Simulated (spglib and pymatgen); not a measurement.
# Y₃(GaNi₃)₂ in Im-3m

Space group Im-3m (No. 229); a = b = c = 8.9072 Å, α = β = γ = 90.00°

| atom | site | symmetry | x | y | z |
|---|---|---|---|---|---|
| Y | 12e | 4m.m | 0.0000 | 0.0000 | 0.2900 |
| Ga | 8c | .-3m | 0.2500 | 0.2500 | 0.2500 |
| Ni | 24h | m.m2 | 0.0000 | 0.3361 | 0.3361 |

Question: Decompose the zone-centre vibrations into irreducible representations and say which are IR or Raman active.

Answer: Point group m-3m, 22 atoms in the primitive cell, 66 modes. Γ = 2A1g + A2g + 3Eg + 3T1g + 3T2g + 2A2u + 2Eu + 7T1u + 4T2u. Acoustic: T1u. IR active: 6T1u. Raman active: 2A1g + 3Eg + 3T2g. Silent: A2g + 3T1g + 2A2u + 2Eu + 4T2u. (Labels as in phonopy's character tables, standard setting.)

Coordinates from mp-1191954 of the Materials Project (computed, not measured). (spglib and pymatgen; tolerance 0.01 Å.)
